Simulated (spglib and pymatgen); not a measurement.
## HfTlF5 in P2₁/c

Space group P2₁/c (No. 14); a = 7.4474 Å, b = 7.8469 Å, c = 7.8449 Å, α = γ = 90.00°, β = 116.91°

```json
[
 {"atom": "Hf", "site": "4e", "symmetry": "1", "x": "0.0078", "y": "0.1629", "z": "0.3387"},
 {"atom": "Tl", "site": "4e", "symmetry": "1", "x": "0.5699", "y": "0.4708", "z": "0.2957"},
 {"atom": "F", "site": "4e", "symmetry": "1", "x": "0.7180", "y": "0.2107", "z": "0.1591"},
 {"atom": "F", "site": "4e", "symmetry": "1", "x": "0.0052", "y": "0.4350", "z": "0.2917"},
 {"atom": "F", "site": "4e", "symmetry": "1", "x": "0.0125", "y": "0.2098", "z": "0.0676"},
 {"atom": "F", "site": "4e", "symmetry": "1", "x": "0.1750", "y": "0.5056", "z": "0.0726"},
 {"atom": "F", "site": "4e", "symmetry": "1", "x": "0.2982", "y": "0.2073", "z": "0.4132"}
]
```

**Question.** Do the factor-group analysis of the Γ-point phonons.

**Answer.** Point group 2/m, 28 atoms in the primitive cell, 84 modes. Γ = 21Ag + 21Bg + 21Au + 21Bu. Acoustic: Au + 2Bu. IR active: 20Au + 19Bu. Raman active: 21Ag + 21Bg. Silent: none. (Labels as in phonopy's character tables, standard setting.)

The structure is the DFT-relaxed one (GGA, GGA+U or r2SCAN) of Materials Project entry mp-1212176. By spglib and pymatgen, symprec 0.01 Å.
